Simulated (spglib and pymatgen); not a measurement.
An unreduced description of a crystal follows.

```xyz
10
Lattice="-1.9816 -1.5756 3.1238 -1.3292 -7.4418 -4.5967 2.8286 -3.6678 5.1200" Properties=species:S:1:pos:R:3 pbc="T T T"
Al     1.6524    -7.4534     2.8232
Al     0.9027    -1.8986     2.5615
Co    -1.3881    -2.1210     3.5840
Co     1.2118    -3.2518     4.6629
Co    -0.8671    -5.1388    -0.1955
Co    -0.6384    -7.6758     3.8456
Nd     0.2617   -10.4800     3.0022
Nd    -1.0174    -7.8893     0.9097
Nd    -0.4880    -4.9252     2.7405
Nd     1.0615    -6.0023     5.7680
```

**Question.** What is the symmetry of this crystal? Give space group, standard cell and sites.

**Answer.** Orthorhombic, point group mmm, Pearson symbol oI10; the primitive cell holds 5 atoms. Sites, in one of the equivalent choices of origin:

Space group Immm (No. 71); a = 4.0209 Å, b = 5.6126 Å, c = 8.8474 Å, α = β = γ = 90.00°

```
atom  site  symmetry       x       y       z
----  ----  --------  ------  ------  ------
Nd      4j       mm2  0.0000  0.5000  0.1991
Al      2a       mmm  0.0000  0.0000  0.0000
Co      4h       m2m  0.0000  0.2298  0.5000
```

The structure is the DFT-relaxed one (GGA, GGA+U or r2SCAN) of Materials Project entry mp-13430. Worked out with spglib and pymatgen to 0.01 Å.
